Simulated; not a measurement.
## Screening in Si3N4 (I-43d)

Wanted: ε∞ of Si3N4 (I-43d) from perturbation theory, a sum over states and the RPA step of G0W0, with cost.

Calculated with an electronic-structure code; linear response on LDA, plane waves, PAW.

**1. Set-up**

The structure is cubic, space group I-43d (No. 220). The conventional cell has a = 6.475 Å, b = 6.475 Å, c = 6.475 Å, α = 90.00°, β = 90.00°, γ = 90.00°. Si has 4 N at 1.75 Å nearest. Nearest to N lie 3 Si at 1.75 Å. Farther neighbours and most contacts between anions are not listed.

Coordinates:

```
Si N
1.0
    -3.23735    3.23735    3.23735
     3.23735   -3.23735    3.23735
     3.23735    3.23735   -3.23735
Si N
6 8
Direct
  0.25000 0.12500 0.87500
  0.87500 0.25000 0.12500
  0.75000 0.37500 0.62500
  0.62500 0.75000 0.37500
  0.12500 0.87500 0.25000
  0.37500 0.62500 0.75000
  0.56280 0.56280 0.56280
  0.43720 0.50000 0.00000
  0.50000 0.00000 0.93720
  0.00000 0.43720 0.50000
  0.93720 0.50000 0.00000
  0.06280 0.06280 0.06280
  0.00000 0.93720 0.50000
  0.50000 0.00000 0.43720
```

The cell and positions come from the Crystallography Open Database and are kept as given unless a step says otherwise. This is not the form that Si3N4 usually takes at ambient conditions. The default PAW set here is soft_2. Its files were made with PBE.

**2. Response to a homogeneous field**

The response to a uniform field gives ε∞, a yardstick for the screening that GW builds on its mesh.

This step: dielectric response by perturbation theory, LDA, plane waves, PAW.

The input, input.yaml:

```yaml
crystal:
  lattice:
    - [-3.23735, 3.23735, 3.23735]
    - [3.23735, -3.23735, 3.23735]
    - [3.23735, 3.23735, -3.23735]
  atoms:
    - { symbol: Si, position: [0.25, 0.125, 0.875] }
    - { symbol: Si, position: [0.875, 0.25, 0.125] }
    - { symbol: Si, position: [0.75, 0.375, 0.625] }
    - { symbol: Si, position: [0.625, 0.75, 0.375] }
    - { symbol: Si, position: [0.125, 0.875, 0.25] }
    - { symbol: Si, position: [0.375, 0.625, 0.75] }
    - { symbol: "N", position: [0.5628, 0.5628, 0.5628] }
    - { symbol: "N", position: [0.4372, 0.5, 0.0] }
    - { symbol: "N", position: [0.5, 0.0, 0.9372] }
    - { symbol: "N", position: [0.0, 0.4372, 0.5] }
    - { symbol: "N", position: [0.9372, 0.5, 0.0] }
    - { symbol: "N", position: [0.0628, 0.0628, 0.0628] }
    - { symbol: "N", position: [0.0, 0.9372, 0.5] }
    - { symbol: "N", position: [0.5, 0.0, 0.4372] }
kpoints:
  mp_grid: { grid: [6, 6, 6] }
hamiltonian:
  xc: lda
scf:
  occupations: { method: fixed }
dielectric: {}
```

On the command line:

```
dft run input.yaml --threads 3 --pin off --max-ram 92160MiB --backend cuda --events-out ev --progress --plain --runs-dir out --devices 1 --max-vram 13GiB
```

Numbers of over 12 decimals in the logs are rounded to 6 here.

Output:

```text
GPUs: using 1 of 1 available (devices: 1).
Engine: dft, x86_64-unknown-linux-gnu
Pseudopotentials: kind: paw
Pseudopotential: Si, paw, valence charge 4, recommended cutoff 420 eV (normal), Si.paw
Pseudopotential: N, paw, valence charge 5, recommended cutoff 420 eV (normal), N.paw
Functional definition: SPW92
  exchange = slater_x
  correlation = pw_c
device memory: the entry about to start is reckoned to put 3.9 GiB on a device that reports 60.4 GiB free (of which the cap on the GPU budget leaves the run 13.0 GiB)
GPU FFT provider: cuFFT
GPU libraries: cuBLAS 13.8.2, cuFFT 12.4.0, cuSOLVER 12.3.4
Crystal: 14 atoms, lattice volume = 135.715 Å³
Basis set: ecut = 420 eV, 2659 PW (Γ), exchange–correlation on 80×80×80 points (8 copies of the dense FFT grid, shifted against one another)
Bands: 46, of which v1, the nominal top of the filled ones, is band 32 counted from 1 (31 counted from 0)
Symmetry: 24 space group operations
k-points: 46 of 216 (irreducible under 4 space group operations, time reversal used)
Non-local potential: Si, projectors of the file, l = 0: 2, l = 1: 2, l = 2: 2
Non-local potential: N, projectors of the file, l = 0: 2, l = 1: 2, l = 2: 1
PAW form: soft (Blöchl's): semilocal exchange-correlation on the pseudo side does not see the compensation charge
PAW frozen core: Si, regenerated for the run's functional, and the local potential with it (the file was generated under x = pbe(κ = 0.804, μ = 0.219515), c = pbe(β = 0.066725))
PAW frozen core: N, regenerated for the run's functional, and the local potential with it (the file was generated under x = pbe(κ = 0.804, μ = 0.219515), c = pbe(β = 0.066725))
PAW one-centre angular grid: Si, 110 points (default); XC on 64 Gauss nodes
PAW one-centre angular grid: N, 110 points (default); XC on 64 Gauss nodes
Initial density: superposition of atomic densities (neutral atoms: chi_scale 0, normalization atom), corrected by the library's trained network
Initial wavefunctions: pseudopotential atomic-orbital guess
GPU buffer pool allocated for 64000 grid points (all kernels)
GPU transforms: local potential and band sums: pruned to the plane-wave sphere, on 40×40×40
Functional: x = slater, c = lda
SCF iter   1: F=—  HF=-6659.556071 eV  |F-HF|=—  |Δ(HF+E_count)|=         —  Δρ=1.10e-2  dr2=1.65e-1  ethr=1.77e-3  ⟨swp⟩=5.0  Hψ=8798  notcnv=0  defer=541
preconditioner: auto → Resta (q_TF=auto, 2.407 Å⁻¹)  ε∞=4.4  [insulator: Δε(μ)=3.792 eV  Ē_g=13.877 eV  n_scr=42 (ndim 8)  ℏωp=25.5 eV  f_vac=0.000  ε∞_Penn≈4.4]
SCF iter   2: F=—  HF=-6659.508638 eV  |F-HF|=—  |Δ(HF+E_count)|=   4.74e-2  Δρ=3.77e-3  dr2=9.45e-3  ethr=2.57e-4  ⟨swp⟩=2.5  Hψ=3675  notcnv=0  defer=548
SCF iter   3: F=—  HF=-6659.505794 eV  |F-HF|=—  |Δ(HF+E_count)|=   2.84e-3  Δρ=1.62e-3  dr2=1.72e-3  ethr=1.48e-5  ⟨swp⟩=1.6  Hψ=1866  notcnv=0  defer=548
SCF iter   4: F=—  HF=-6659.505156 eV  |F-HF|=—  |Δ(HF+E_count)|=   6.38e-4  Δρ=1.11e-4  dr2=9.62e-6  ethr=2.69e-6  ⟨swp⟩=2.2  Hψ=3226  notcnv=0  defer=548
SCF iter   5: F=—  HF=-6659.505066 eV  |F-HF|=—  |Δ(HF+E_count)|=   9.01e-5  Δρ=1.38e-5  dr2=2.14e-7  ethr=1.50e-8  ⟨swp⟩=2.1  Hψ=3183  notcnv=0  defer=422
SCF iter   6: F=—  HF=-6659.505066 eV  |F-HF|=—  |Δ(HF+E_count)|=   5.63e-9  Δρ=2.94e-6  dr2=9.98e-9  ethr=3.35e-10  ⟨swp⟩=2.1  Hψ=3225  notcnv=0  defer=422
SCF iter   7: F=-6659.505066 eV  HF=-6659.505066 eV  |F-HF|=1.82e-11  |Δ(HF+E_count)|=  3.64e-11  Δρ=2.96e-7  dr2=6.86e-11  ethr=1.00e-12  ⟨swp⟩=10.8  Hψ=11043  notcnv=0
SCF 1 converged in 7 iterations: F = -6659.505066 eV  dr2 = 6.86e-11
  greatest PAW one-centre occupation: 0.780 electrons in one spin orbital (limit 2), on the N atom at site 10 (counted from 0), in its partial waves of l = 0
the response reads at least the filled bands of the reference SCF and the lowest empty band at each k-point, and that SCF's band table does not vouch for those bands. The notice of the band table in this run's record says why
device memory: the entry about to start is reckoned to put 0.7 GiB on a device that reports 61.9 GiB free (of which the cap on the GPU budget leaves the run 12.9 GiB)
NSCF: frozen V_eff on 1 k-points
device memory: the entry about to start is reckoned to put 0.1 GiB (of the 0.2 GiB reckoned in all, the device holds 0.1 GiB already) on a device that reports 62.3 GiB free (of which the cap on the GPU budget leaves the run 12.9 GiB)
device memory: the entry about to start is reckoned to put 2.1 GiB (of the 2.2 GiB reckoned in all, the device holds 0.1 GiB already) on a device that reports 62.3 GiB free (of which the cap on the GPU budget leaves the run 12.9 GiB)
DFPT response loops at Γ: preconditioner auto → none (the input reference at scf.mixing.eps_inf says where Resta's filter doesn't serve); β = 0.50; Broyden in place of MSR1
SCF converged after 7 iterations
Free energy (F): -6659.505066 eV
Harris-Foulkes:  -6659.505066 eV  (|F-HF|=1.82e-11)
Internal energy: -6659.505066 eV  (E = F + TS)
E sigma→0 (E₀):  -6659.505066 eV
Fermi energy:    9.058485 eV
--- Per-component energies (eV) ---
  E_band       = 123.276301
  E_kinetic    = 1343.327119
  E_local      = -1760.785834  (includes V_loc(G=0)·N_el)
  E_nonlocal   = 525.647504
  E_hartree    = 553.440341
  E_xc         = -817.002917
  E_vxc        = -907.674376  (∫ρ·V_xc dr)
  E_paw        = -3866.975841  (= ΣΔE_a)
  E_vpaw       = -184.119802  (= ΣTr[D̂ρ^β])
  E_aug_tail   = 0.000799  (compensation charges beyond the density's cutoff)
  E_ewald      = -2638.302572
  E_core_change = 1.146337  (= ΣΔE_core)
  E_smearing   = -0.000000  (= −TS)
  E_closure    = -0.000000  (closes the sum)
  Σ components = -6659.505066   (vs F -6659.505066, Δ=0.00e0)
--- Band table (eV; the first three rows and the last of 46) ---
  k-point 0: bands = [... 28 lower, 8.8931, 8.8931, 8.8931, 8.9929, 13.5130, 13.5130, 13.6164, 13.6164, ... 10 higher]
  k-point 1: bands = [... 28 lower, 8.5280, 8.7223, 8.9267, 8.9453, 13.0543, 13.2103, 13.8247, 14.0987, ... 10 higher]
  k-point 2: bands = [... 28 lower, 7.7138, 8.2381, 9.0006, 9.0061, 13.3793, 13.4449, 14.3459, 14.8257, ... 10 higher]
  k-point 45: bands = [... 28 lower, 7.1239, 7.1239, 7.8368, 7.8368, 14.2965, 14.2965, 14.2965, 14.2965, ... 10 higher]
--- Dielectric response (ions clamped): 1 representative field direction + reference, on 46 of 216 k-points (Σ response iterations 8) ---
  k mesh reduced under 4 symmetry operations, with k and −k counted as one. Each operation leaves every solved perturbation unchanged. A smaller set is not considered because the run solves the response to a homogeneous field
  ε∞ (high-frequency dielectric tensor):
        4.719772     0.000000    -0.000000
        0.000000     4.719772     0.000000
       -0.000000     0.000000     4.719772
  Born effective charges Z* (e; rows j = field, columns β = displacement):
    site 0:
         3.54397    0.00000   -0.00000
         0.00000    3.35998   -0.00692
        -0.00000    0.00692    3.35998
    site 1:
         3.35998    0.00000    0.00692
         0.00000    3.54397   -0.00000
        -0.00692    0.00000    3.35998
    site 2:
         3.54397    0.00000   -0.00000
         0.00000    3.35998    0.00692
        -0.00000   -0.00692    3.35998
    site 3:
         3.35998    0.00000   -0.00692
         0.00000    3.54397   -0.00000
         0.00692    0.00000    3.35998
    site 4:
         3.35998   -0.00692   -0.00000
         0.00692    3.35998   -0.00000
        -0.00000    0.00000    3.54397
    site 5:
         3.35998    0.00692   -0.00000
        -0.00692    3.35998   -0.00000
        -0.00000    0.00000    3.54397
    site 6:
        -2.56598    0.37339    0.42834
         0.42834   -2.56598    0.37339
         0.37339    0.42834   -2.56598
    site 7:
        -2.56598   -0.42834   -0.37339
        -0.37339   -2.56598    0.42834
        -0.42834    0.37339   -2.56598
    site 8:
        -2.56598    0.37339   -0.42834
         0.42834   -2.56598   -0.37339
        -0.37339   -0.42834   -2.56598
    site 9:
        -2.56598   -0.42834    0.37339
        -0.37339   -2.56598   -0.42834
         0.42834   -0.37339   -2.56598
    site 10:
        -2.56598   -0.37339   -0.42834
        -0.42834   -2.56598    0.37339
        -0.37339    0.42834   -2.56598
    site 11:
        -2.56598    0.42834    0.37339
         0.37339   -2.56598    0.42834
         0.42834    0.37339   -2.56598
    site 12:
        -2.56598   -0.37339    0.42834
        -0.42834   -2.56598   -0.37339
         0.37339   -0.42834   -2.56598
    site 13:
        -2.56598    0.42834   -0.37339
         0.37339   -2.56598   -0.42834
        -0.42834   -0.37339   -2.56598
  Z* charge neutrality: 1.453e-5 e pre-enforcement
  k-mesh period / interband length: 33.6 Å / 1.41 Å = 23.91 at k = (0.0000, 0.0000, 0.0000), direct gap 4.520 eV — 14 or more, which is no proof of convergence
```

Elapsed: 26 s, on 1 × NVIDIA H100 80GB HBM3 (shared by 6 runs) with 3 threads of AMD EPYC 7R13 (Zen 3), shared host; peak memory 1.7 GiB.

One over ε∞ averages 0.21, somewhat under the quarter of exact exchange in PBE0.

High-frequency dielectric tensor:

```
4.72 0.00 0.00
0.00 4.72 0.00
0.00 0.00 4.72
```

Born effective charge (e), principal values of the symmetric part by kind of site:

```
atom  atoms with these values    low  middle   high   mean
 Si1                        6   3.36    3.36   3.54   3.42
  N7                        8  -2.97   -2.97  -1.76  -2.57
```

In full for Si1:

```
 3.54  0.00  0.00
 0.00  3.36 -0.01
 0.00  0.01  3.36
```

**3. Independent-particle spectrum**

The independent-particle spectrum shows where the oscillator strength lies, before excitons and local fields.

This step: independent-particle optics on LDA, plane waves, PAW.

Changes to input.yaml since step 2:

```diff
@@ -26,2 +26,4 @@
   occupations: { method: fixed }
-dielectric: {}
+  n_extra_bands: 93
+output:
+  optics: { e_range: [0, 25], de: 0.1, sigma: 0.2 }
```

Output:

```text
[...]
GPUs: using 1 of 1 available (devices: 1).
[...]
GPU FFT provider: cuFFT
GPU libraries: cuBLAS 13.8.2, cuFFT 12.4.0, cuSOLVER 12.3.4
Crystal: 14 atoms, lattice volume = 135.715 Å³
Basis set: ecut = 420 eV, 2659 PW (Γ)
Bands: 125, of which v1, the nominal top of the filled ones, is band 32 counted from 1 (31 counted from 0)
Symmetry: 24 space group operations
[...]
k-points: 16 of 216 (time reversal used)
[...]
GPU buffer pool allocated for 64000 grid points (all kernels)
[...]
SCF iter   1: F=—  HF=-6659.555707 eV  |F-HF|=—  |Δ(HF+E_count)|=         —  Δρ=1.10e-2  dr2=1.64e-1  ethr=1.77e-3  ⟨swp⟩=4.2  Hψ=7289  notcnv=0  defer=1448
[...]
SCF iter   8: F=-6659.505063 eV  HF=-6659.505063 eV  |F-HF|=0.00e0  |Δ(HF+E_count)|=  1.64e-11  Δρ=2.51e-8  dr2=4.91e-13  ethr=1.00e-12  ⟨swp⟩=11.4  Hψ=14678  notcnv=0
SCF 1 converged in 8 iterations: F = -6659.505063 eV  dr2 = 4.91e-13
[...]
Optics k sum: 0 of 16 k-points
Optics k sum: 1 of 16 k-points
[...]
Optics k sum: 16 of 16 k-points
[...]
SCF converged after 8 iterations
Free energy (F): -6659.505063 eV
[...]
Internal energy: -6659.505063 eV  (E = F + TS)
E sigma→0 (E₀):  -6659.505063 eV
Fermi energy:    9.058483 eV
[...]
--- Band table (eV; the first three rows and the last of 16) ---
  k-point 0: bands = [... 28 lower, 8.8931, 8.8931, 8.8931, 8.9929, 13.5130, 13.5130, 13.6164, 13.6164, ... 89 higher]
  k-point 1: bands = [... 28 lower, 8.5280, 8.7223, 8.9267, 8.9453, 13.0543, 13.2103, 13.8247, 14.0987, ... 89 higher]
  k-point 2: bands = [... 28 lower, 7.7138, 8.2381, 9.0006, 9.0061, 13.3793, 13.4449, 14.3459, 14.8257, ... 89 higher]
  k-point 15: bands = [... 28 lower, 7.1239, 7.1239, 7.8368, 7.8368, 14.2965, 14.2965, 14.2965, 14.2965, ... 89 higher]
```

The job ended after 37 s (1 × NVIDIA H100 80GB HBM3 (shared by 6 runs) with 3 threads; peak memory 1.7 GiB).

Numbers from this step:

| Property | Result |
| --- | --- |
| ε∞ without local fields (xx, yy, zz) | 4.936, 4.936, 4.936 |
| electrons in the f-sum (xx, yy, zz) | 50.55, 50.55, 50.55 |
| bands in the explicit sum (the static value is completed to all bands) | 125 |

The sum gives ε∞ = 4.94 without local fields.

The ε₂, xx=yy=zz has structure finer than the step of the table below, so its rows give means over 1 eV, whole bins alone (the curve runs from 0 to 25 eV). Peaks (eV: height): 7.2: 6.41, 9.7: 9.07, 14.3: 4.94.

Independent particles, no local fields, Gaussian width 0.2 eV. ε₂, xx=yy=zz against photon energy; means over each step:

```
photon energy (eV)  ε₂, xx=yy=zz
                 3             0
                 4        0.0732
                 5         0.563
                 6          2.93
                 7          5.64
                 8          5.36
                 9          8.10
                10          8.06
                11          6.36
                12          4.59
                13          3.69
                14          4.08
                15          3.27
                16          2.18
                17          1.74
                18          1.39
                19         0.836
                20         0.637
                21         0.561
                22         0.441
                23         0.364
                24         0.370
```

Independent particles, no local fields, Gaussian width 0.2 eV. Loss function, xx=yy=zz against photon energy; read off at these points:

```
photon energy (eV)  loss function, xx=yy=zz
              3.50                        0
              4.00                   6.8e-4
              4.50                  0.00539
              5.00                   0.0109
              5.50                   0.0143
              6.00                   0.0345
              6.50                   0.0502
              7.00                   0.0694
              7.50                    0.102
              8.00                   0.0714
              8.50                   0.0790
              9.00                   0.0920
              9.50                   0.0998
             10.00                    0.123
             10.50                    0.142
             11.00                    0.149
             11.50                    0.189
             12.00                    0.208
             12.50                    0.238
             13.00                    0.271
             13.50                    0.277
             14.00                    0.252
             14.50                    0.194
             15.00                    0.247
             15.50                    0.262
             16.00                    0.311
             16.50                    0.335
             17.00                    0.396
             17.50                    0.388
             18.00                    0.368
             18.50                    0.406
             19.00                    0.497
             19.50                    0.612
             20.00                    0.784
             20.50                    0.977
             21.00                     1.09
             21.50                     1.24
             22.00                     1.63
             22.50                     2.00
             23.00                     2.54
             23.40                     2.85
             23.50                     2.79
             24.00                     2.71
             24.50                     2.71
             25.00                     2.62
```

(Continued in part 2 of 2.)

[Paths, hosts, dates, memory and timing lines, banners, echoed tables and standing remarks are left out of the program output.]

[Logs are printed without paths, hosts, clocks, repeated set-up lines and the standing remarks that a program may print on its own settings, such as how far it seeks lower states.]

[Runs of the session that timed out or met a known fault of the program may be left out.]

[Cells called generated may have been cut or substituted from an entry of the Crystallography Open Database or the Materials Project.]

[Hosts, paths, dates, database ids (printed as entryN), source tags and the programs' standing remarks are cut or masked in the printed files.]
